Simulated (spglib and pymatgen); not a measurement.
Space group P2₁/c (No. 14); a = 7.433 Å, b = 7.470 Å, c = 7.448 Å, α = γ = 90.00°, β = 119.71°

| atom | site | symmetry | x | y | z |
|---|---|---|---|---|---|
| Mg | 2a | -1 | 0.0000 | 0.0000 | 0.0000 |
| Ti | 4e | 1 | 0.2666 | 0.2785 | 0.2944 |
| P | 4e | 1 | 0.7554 | 0.3798 | 0.0056 |
| O | 4e | 1 | 0.5572 | 0.2329 | 0.4282 |
| O | 4e | 1 | 0.0591 | 0.7496 | 0.4142 |
| O | 4e | 1 | 0.2610 | 0.5066 | 0.1753 |
| O | 4e | 1 | 0.2137 | 0.0042 | 0.3140 |
| O | 4e | 1 | 0.2314 | 0.3422 | 0.4999 |

Primitive lattice vectors (Å):
```
 7.4330   0.0000   0.0000
 0.0000   7.4702   0.0000
-3.6908   0.0000   6.4687
```

Q: Compute the reciprocal basis b1, b2, b3 (a_i·b_j = 2π δ_ij).

A: rows in 1/Å:
```
0.8453  0.0000  0.4823
0.0000  0.8411  0.0000
0.0000  0.0000  0.9713
```

Zone volume 0.6906 Å⁻³.

Q: Reduce the Γ-centred 5×5×5 Monkhorst–Pack mesh by symmetry and time reversal: how many points are left?

A: 39 of 125.

Coordinates from mp-561065 of the Materials Project (computed, not measured). Worked out with spglib and pymatgen to 0.01 Å.
